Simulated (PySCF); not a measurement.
Gas-phase reaction: 2 SiCl2 + Cl2 + 2 BrF = 2 SiCl3F + Br2

Method: PySCF energies (xtb for GFN2) plus ideal-gas RRHO corrections (1 bar). † marks an energy on the PBE0/def2-TZVP geometry and frequencies; other levels use their own. MP2 and CCSD(T) freeze the core. 6-31G* has spherical d functions here. All species are closed-shell singlets. B3LYP is the form with VWN-RPA correlation. Br: all electrons, no relativistic terms. MP2 isn't extrapolated to the basis-set limit. CCSD(T) isn't extrapolated to the basis-set limit.

```csv
level,"ΔH°(298 K), kJ"
B3LYP/6-31G*,-1226
BLYP/def2-TZVP†,[?]
CCSD(T)/def2-SVP†,-1275
CCSD(T)/def2-TZVPP†,-1304
GFN2-xTB,[?]
MP2/def2-TZVPP†,-1378
PBE/def2-SVP,-1207
PBE0/def2-QZVP†,[?]
LDA/def2-TZVP†,[?]
```

Task: Some entries are withheld; supply them.

Result: 
- BLYP/def2-TZVP†, ΔH°(298 K), kJ: -1137
- GFN2-xTB, ΔH°(298 K), kJ: -1001
- PBE0/def2-QZVP†, ΔH°(298 K), kJ: -1280
- LDA/def2-TZVP†, ΔH°(298 K), kJ: -1299
